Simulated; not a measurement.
Output of an unnamed-code run (abridged):

```
WARN dft: RAYON_NUM_THREADS=1 ignored (pool sized by the plan → 1); use --threads N
Pseudopotentials: kind: paw
Pseudopotential: Pt, paw, valence charge 18
Pseudopotential: S, paw, valence charge 6
Crystal: 16 atoms, lattice volume = 275.521 Å³
Basis set: ecut = 500 eV, 6989 PW (Γ), exchange–correlation on 192×192×200 points (64 copies of the dense FFT grid, shifted against one another)
Bands: 116, of which v1, the nominal top of the filled ones, is band 96 counted from 1 (95 counted from 0)
Symmetry: 8 space group operations
Space group: P42/m (ITA 84), of the structure as read, at distance tolerance 6.5e-5 Å
k-points: 6 of 27
PAW frozen core: Pt, regenerated for the run's functional
PAW frozen core: S, regenerated for the run's functional
Initial density: superposition of atomic densities (neutral atoms: chi_scale 0, normalization atom), corrected by the library's trained network
Initial wavefunctions: pseudopotential atomic-orbital guess
Eigensolver: davidson
Functional: x = r2scan, c = r2scan; τ floored in thin density (d = 2e-4 eV/Å³)
SCF iter   1: F=—  HF=-107548.905658 eV  |F-HF|=—  |Δ(HF+E_count)|=         —  Δρ=1.17e-2  dr2=4.31e-1  dr2_τ=4.81e-1  ethr=1.77e-3  ⟨swp⟩=5.3  Hψ=2635  notcnv=0  defer=17
all-band conjugate gradients solve this SCF's bands
preconditioner: auto → Resta (q_TF=auto, 2.569 Å⁻¹)
SCF iter   2: F=—  HF=-107548.984940 eV  |F-HF|=—  |Δ(HF+E_count)|=   7.93e-2  Δρ=5.33e-3  dr2=3.24e-2  dr2_τ=1.48e-2  ethr=2.24e-4  ⟨swp⟩=2.0  Hψ=1160  notcnv=0  defer=71
SCF iter   3: F=—  HF=-107548.989580 eV  |F-HF|=—  |Δ(HF+E_count)|=   4.64e-3  Δρ=2.54e-3  dr2=6.94e-3  dr2_τ=4.08e-4  ethr=1.69e-5  ⟨swp⟩=2.7  Hψ=935  notcnv=0  defer=71
SCF iter   4: F=—  HF=-107548.990714 eV  |F-HF|=—  |Δ(HF+E_count)|=   1.13e-3  Δρ=3.17e-4  dr2=3.25e-4  dr2_τ=5.34e-5  ethr=3.61e-6  ⟨swp⟩=2.3  Hψ=1038  notcnv=0  defer=71
SCF iter   5: F=—  HF=-107548.990746 eV  |F-HF|=—  |Δ(HF+E_count)|=   3.20e-5  Δρ=1.60e-4  dr2=9.16e-5  dr2_τ=1.48e-5  ethr=1.69e-7  ⟨swp⟩=2.0  Hψ=1133  notcnv=0  defer=71
SCF iter   6: F=—  HF=-107548.990782 eV  |F-HF|=—  |Δ(HF+E_count)|=   3.61e-5  Δρ=6.21e-5  dr2=1.28e-5  dr2_τ=3.49e-7  ethr=4.77e-8  ⟨swp⟩=2.0  Hψ=876  notcnv=0  defer=71
SCF iter   7: F=—  HF=-107548.990785 eV  |F-HF|=—  |Δ(HF+E_count)|=   2.84e-6  Δρ=1.70e-5  dr2=1.03e-6  dr2_τ=3.71e-8  ethr=6.64e-9  ⟨swp⟩=2.2  Hψ=868  notcnv=0  defer=71
SCF iter   8: F=-107548.990785 eV  HF=-107548.990785 eV  |F-HF|=5.15e-8  |Δ(HF+E_count)|=   2.07e-7  Δρ=5.07e-6  dr2=9.34e-8  dr2_τ=1.56e-8  ethr=5.21e-11  ⟨swp⟩=9.0  Hψ=3362  notcnv=0
SCF 1 converged in 8 iterations: F = -107548.990785 eV  dr2 = 9.34e-8
SCF converged after 8 iterations
Free energy (F): -107548.990785 eV
Harris-Foulkes:  -107548.990785 eV  (|F-HF|=5.15e-8)
Internal energy: -107548.990761 eV  (E = F + TS)
E sigma→0 (E₀):  -107548.990773 eV
Entropy (-TS):   -0.000024 eV (-0.001 meV/atom)
Fermi energy:    13.771194 eV
--- Per-component energies (eV) ---
  E_band       = -2225.342401
  E_kinetic    = 5975.166938
  E_local      = -18115.828963  (includes V_loc(G=0)·N_el)
  E_nonlocal   = 1838.649361
  E_hartree    = 6880.310285
  E_xc         = -2739.710420
  E_vxc        = -3464.487970  (∫ρ·V_xc dr)
  E_paw        = -80717.694816  (= ΣΔE_a)
  E_vpaw       = -2428.236540  (= ΣTr[D̂ρ^β])
  E_aug_tail   = 0.001193  (compensation charges beyond the density's cutoff)
  E_vtau       = 208.772193  (kinetic-family band-sum trace: ∫τ·v_τ [+ j·A + Jᵃ·Aᵃ] dr)
  E_ewald      = -20667.154251
  E_core_change = -2.730090  (= ΣΔE_core)
  E_smearing   = -0.000024  (= −TS)
  E_closure    = -0.000000  (closes the sum)
  Σ components = -107548.990785   (vs F -107548.990785, Δ=0.00e0)
--- Forces (eV/Å), atoms counted from 1 ---
  atom   1  Pt     0.00000000     0.00000000     0.00000000
  atom   2  Pt     0.00000000     0.00000000     0.00000000
  atom   3  Pt     0.00000000    -0.00000000     0.00000000
  atom   4  Pt     0.00000000    -0.00000000     0.00000000
  atom   5  Pt     0.02529886    -0.02070687     0.00000000
  atom   6  Pt    -0.02529886     0.02070687     0.00000000
  atom   7  Pt     0.02070687     0.02529886     0.00000000
  atom   8  Pt    -0.02070687    -0.02529886     0.00000000
  atom   9  S      0.01210266     0.00880072    -0.01080705
  atom  10  S     -0.01210266    -0.00880072     0.01080705
  atom  11  S     -0.00880072     0.01210266    -0.01080705
  atom  12  S      0.00880072    -0.01210266     0.01080705
  atom  13  S     -0.01210266    -0.00880072    -0.01080705
  atom  14  S      0.01210266     0.00880072     0.01080705
  atom  15  S      0.00880072    -0.01210266    -0.01080705
  atom  16  S     -0.00880072     0.01210266     0.01080705
  max |Σ_I F_I| component: 2.43e-17 eV/Å
--- Stress (GPa, compression-positive) ---
       -0.155544       0.000000       0.000000
       -0.000000      -0.155544       0.000000
        0.000000       0.000000      -0.120740
  P = ⅓ Tr σ = -0.1439 GPa (-1.439 kbar)
  The stress holds the Pulay correction. Without it, at fixed plane waves, as pw.x and ABINIT print it: P = -0.1929 GPa
--- Band table (eV; the first three rows and the last of 6) ---
  k-point 0: bands = ["-86.6873", "-86.6866", "-86.6668", "-86.6668", "-86.6658", "-86.6658", "-86.4745", "-86.4745", "-40.5773", "-40.5773", "-40.5747", "-40.5747", "-40.5704", "-40.5653", "-40.5644", "-40.5644", "-40.5533", "-40.5533", "-40.5525", [...]
  k-point 1: bands = ["-86.6871", "-86.6868", "-86.6668", "-86.6668", "-86.6658", "-86.6658", "-86.4745", "-86.4745", "-40.5767", "-40.5767", "-40.5753", "-40.5753", "-40.5691", "-40.5665", "-40.5646", "-40.5646", "-40.5531", "-40.5531", "-40.5520", [...]
  k-point 2: bands = ["-86.6873", "-86.6866", "-86.6668", "-86.6666", "-86.6660", "-86.6658", "-86.4745", "-86.4745", "-40.5774", "-40.5770", "-40.5753", "-40.5746", "-40.5693", "-40.5656", "-40.5646", "-40.5645", "-40.5540", "-40.5530", "-40.5523", [...]
  k-point 5: bands = ["-86.6871", "-86.6868", "-86.6666", "-86.6666", "-86.6660", "-86.6660", "-86.4745", "-86.4745", "-40.5765", "-40.5765", "-40.5755", "-40.5754", "-40.5680", "-40.5659", "-40.5654", "-40.5651", "-40.5532", "-40.5532", "-40.5519", [...]
```

The structure:

```
CELL_PARAMETERS angstrom
      6.45204     0.00000     0.00000
      0.00000     6.45204     0.00000
      0.00000     0.00000     6.61852
ATOMIC_POSITIONS crystal
  Pt 0.00000 0.00000 0.25000
  Pt 0.00000 0.00000 0.75000
  Pt 0.00000 0.50000 0.50000
  Pt 0.50000 0.00000 0.00000
  Pt 0.52855 0.25587 0.50000
  Pt 0.47145 0.74413 0.50000
  Pt 0.74413 0.52855 0.00000
  Pt 0.25587 0.47145 0.00000
  S  0.80604 0.30705 0.27331
  S  0.19396 0.69295 0.72669
  S  0.69295 0.80604 0.77331
  S  0.30705 0.19396 0.22669
  S  0.19396 0.69295 0.27331
  S  0.80604 0.30705 0.72669
  S  0.30705 0.19396 0.77331
  S  0.69295 0.80604 0.22669
```

Reconstruct the input of this run.

Other spellings and defaults could give the same log, and not every line can be read from it. The input that was run (DFT, r2SCAN, plane waves, default PAW files made with PBE):

Input for the unnamed code:
```yaml
crystal:
  lattice:
    - [6.45204000, 0.00000000, 0.00000000]
    - [0.00000000, 6.45204000, 0.00000000]
    - [0.00000000, 0.00000000, 6.61852000]
  atoms:
    - { symbol: Pt, position_ang: [0.00000000, 0.00000000, 1.65463000] }
    - { symbol: Pt, position_ang: [0.00000000, 0.00000000, 4.96389000] }
    - { symbol: Pt, position_ang: [0.00000000, 3.22602000, 3.30926000] }
    - { symbol: Pt, position_ang: [3.22602000, 0.00000000, 0.00000000] }
    - { symbol: Pt, position_ang: [3.41022574, 1.65088347, 3.30926000] }
    - { symbol: Pt, position_ang: [3.04181426, 4.80115653, 3.30926000] }
    - { symbol: Pt, position_ang: [4.80115653, 3.41022574, 0.00000000] }
    - { symbol: Pt, position_ang: [1.65088347, 3.04181426, 0.00000000] }
    - { symbol: S, position_ang: [5.20060232, 1.98109888, 1.80890770] }
    - { symbol: S, position_ang: [1.25143768, 4.47094112, 4.80961230] }
    - { symbol: S, position_ang: [4.47094112, 5.20060232, 5.11816770] }
    - { symbol: S, position_ang: [1.98109888, 1.25143768, 1.50035230] }
    - { symbol: S, position_ang: [1.25143768, 4.47094112, 1.80890770] }
    - { symbol: S, position_ang: [5.20060232, 1.98109888, 4.80961230] }
    - { symbol: S, position_ang: [1.98109888, 1.25143768, 5.11816770] }
    - { symbol: S, position_ang: [4.47094112, 5.20060232, 1.50035230] }
basis:
  ecutwfc: 500.0
kpoints:
  mp_grid: { grid: [3, 3, 3] }
hamiltonian:
  xc: r2scan
  pseudopotentials: { kind: paw }
scf:
  occupations: { method: gaussian, width: 0.1 }
output:
  forces: true
  eigenvalues: true
  stress: true
```

The starting cell comes from a database of computed structures (which also holds hypothetical and non-ambient phases and stackings), without a prior relaxation at this level. Spin-orbit coupling is off. The unnamed code's pressure includes its estimate of the finite-basis (Pulay) stress.

The unnamed code is a program for electronic structure.
